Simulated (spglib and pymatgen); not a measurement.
## Er4InRh: one structure

The cell below is in an arbitrary setting: basis, origin, orientation and order of atoms are not standard.

```
Er4InRh
1.0
    3.19986   -12.28520    -4.46787
    4.62737     8.27381     0.83374
  -12.06887     0.14577    11.22550
Er In Rh
16 4 4
Direct
  0.40621   0.45191   0.66866
  0.77012   0.40505   0.24460
  0.78341   0.20631   0.04586
  0.78341   0.82911   0.04586
  0.16061   0.58351   0.04586
  0.53781   0.96071   0.42306
  0.91111   0.70631   0.54586
  0.53291   0.32811   0.54586
  0.16061   0.20631   0.04586
  0.15471   0.94991   0.16766
  0.37264   0.00757   0.84712
  0.97516   0.61009   0.84712
  0.91111   0.08451   0.54586
  0.77012   0.80253   0.24460
  0.28931   0.46271   0.92406
  0.53291   0.70631   0.54586
  0.47167   0.87275   0.71230
  0.13879   0.53987   0.37942
  0.80591   0.20699   0.37942
  0.47167   0.20563   0.71230
  0.57973   0.42175   0.26130
  0.14885   0.55999   0.83042
  0.01061   0.85263   0.26130
  0.14885   0.99087   0.83042
```

### Question
What is the symmetry of this crystal? Give space group, standard cell and sites.

### Answer
Cubic, point group -43m, Pearson symbol cF96; the primitive cell holds 24 atoms. Sites, in one of the equivalent choices of origin:

Space group F-43m (No. 216); a = 13.458 Å, b = 13.458 Å, c = 13.458 Å, α = 90.00°, β = 90.00°, γ = 90.00°

| atom | site | symmetry | x | y | z |
|---|---|---|---|---|---|
| Er | 24g | 2.mm | 0.0609 | 0.2500 | 0.2500 |
| Er | 24f | 2.mm | 0.0000 | 0.0000 | 0.1886 |
| Er | 16e | .3m | 0.5994 | 0.5994 | 0.5994 |
| In | 16e | .3m | 0.8332 | 0.8332 | 0.8332 |
| Rh | 16e | .3m | 0.3923 | 0.3923 | 0.3923 |

The structure is the DFT-relaxed one (GGA, GGA+U or r2SCAN) of Materials Project entry mp-571107. By spglib and pymatgen, symprec 0.01 Å.
